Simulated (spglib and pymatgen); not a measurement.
Space group I4/mmm (No. 139); a = b = 4.619 Å, c = 18.147 Å, α = β = γ = 90.00°

```
atom  site  symmetry       x       y       z
----  ----  --------  ------  ------  ------
Nd      4c      mmm.  0.0000  0.5000  0.0000
Nd      4e       4mm  0.0000  0.0000  0.3210
Bi      4e       4mm  0.0000  0.0000  0.1392
```

Task: Decompose the zone-centre vibrations into irreducible representations and say which are IR or Raman active.

Result: Point group 4/mmm, 6 atoms in the primitive cell, 18 modes. Γ = 2A1g + 2Eg + 3A2u + B2u + 4Eu. Acoustic: A2u + Eu. IR active: 2A2u + 3Eu. Raman active: 2A1g + 2Eg. Silent: B2u. (Labels as in phonopy's character tables, standard setting.)

Structure: Materials Project mp-1071453, relaxed with DFT. By spglib and pymatgen, symprec 0.01 Å.
